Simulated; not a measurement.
DFT, PBE, plane waves, the program's default PAW files: Co, atoms displaced (from the phase in space group 164, mp-1271142), 2 atoms, spin-polarised from a ferromagnetic start (3 μB on Co). Basis and mesh were picked for this test and aren't claimed converged.

```json
{
 "cell": "2.49, 2.49, 4.06 Å; 90, 90, 120°",
 "distance_to_the_nearest_atom": "2.38 to 2.38 Å",
 "task": "single point",
 "k mesh": "16×16×8",
 "hamiltonian.xc": "pbe",
 "kind_of_files": "paw",
 "scf.occupations.method": "fermi_dirac",
 "scf.occupations.width": "0.1 eV",
 "output.forces": "true",
 "magnetization.spin_polarized": "true",
 "binding of workers (--pin)": "off",
 "k-point pools (--kpoint-pools)": "1",
 "memory maximum (--max-ram)": "8GiB",
 "accuracy": "medium (default)",
 "basis.precision": "auto (default)",
 "basis.xc_grid": "2 (default)",
 "scf.eigensolver.kind": "auto (default)",
 "scf.convergence.dr2_threshold": "1e-07 (default)",
 "scf.lower_state_search": "light (default)",
 "k-points after symmetry (for each spin)": "1028",
 "bands_at_the_start": "24",
 "electrons": "34",
 "plane waves at Γ": "391",
 "cutoff (eV)": "420",
 "FFT grid": "18×18×30",
 "symmetry_operations": "2"
}
```

Settings of this run: scf.mixing.algorithm = anderson, scf.mixing.preconditioner = auto, scf.mixing.ndim = 1, scf.algorithm = auto; 4 threads.

```
iteration  dr2 (eV)      Hψ
---------  --------  ------
1            2.48e0  180512
2           1.95e-1  102080
3           4.32e-2   55093
4           3.51e-2   78052
5           3.54e-2   82038
6           3.35e-2   81846
7           3.00e-2   64254
8           2.41e-2   52459
9           1.81e-2   50000
10          1.34e-2   51225
11          9.78e-3   50160
12          6.59e-3   50568
13          4.35e-3   51152
14          2.84e-3   50128
…                 …       …
20          1.92e-4   49376
21          1.23e-4   49488
22          7.94e-5   49376
23          5.16e-5   49384
24          3.38e-5   49384
25          2.23e-5   49360
26          1.48e-5   49352
27          9.91e-6   49352
…                 …       …
32          1.40e-6   49344
33          9.55e-7   49344
34          6.59e-7   49352
35          4.50e-7   49344
36          3.08e-7   49344
37          2.11e-7   49344
38          1.45e-7   49352
39          9.98e-8  110160
```

It converged after 39 SCF iterations (all cycles of the run, searches included).

Problem. The cycle is slow. Which setting should be changed?

Solution. This is not unique; one that fits is scf.mixing.ndim = not set (14 SCF iterations (all cycles of the run, searches included)) or scf.mixing.ndim = 16 (14 SCF iterations (all cycles of the run, searches included)), all else kept. The other changes of this size gave: scf.mixing.ndim = 4 (18). With more settings changed, the fewest of all runs of this system: scf.mixing.algorithm = auto (default), scf.mixing.ndim = not set (10). The first change moves the result by: energy under 0.001 meV/atom, forces (largest component) 0.42 meV/Å, magnetization under 0.001 μB/atom, absolute magnetization under 0.001 μB/atom. Counts are of single runs.

Keys are those of the program.
